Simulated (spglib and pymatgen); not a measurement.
Space group Pm-3m (No. 221); a = 3.645 Å, b = 3.645 Å, c = 3.645 Å, α = 90.00°, β = 90.00°, γ = 90.00°

```tsv
atom	site	symmetry	x	y	z
Ga	1a	m-3m	0.0000	0.0000	0.0000
Cu	3c	4/mm.m	0.0000	0.5000	0.5000
```

All Ga atoms are moved by 0.15 Å along [010], the rest is kept.

Question: Give the symmetry of the changed crystal and its independent sites.

Answer: Tetragonal, point group 4mm (order 8, from 48), Pearson symbol tP4. Geometry alone; nothing is said of energy. Sites in one of the equivalent settings:

Space group P4mm (No. 99); a = 3.6454 Å, b = 3.6454 Å, c = 3.6454 Å, α = 90.00°, β = 90.00°, γ = 90.00°

```tsv
atom	site	symmetry	x	y	z
Ga	1a	4mm	0.0000	0.0000	0.0411
Cu	1b	4mm	0.5000	0.5000	0.0000
Cu	2c	2mm.	0.0000	0.5000	0.5000
```

The structure is the DFT-relaxed one (GGA, GGA+U or r2SCAN) of Materials Project entry mp-1183995. Worked out with spglib and pymatgen to 0.01 Å.
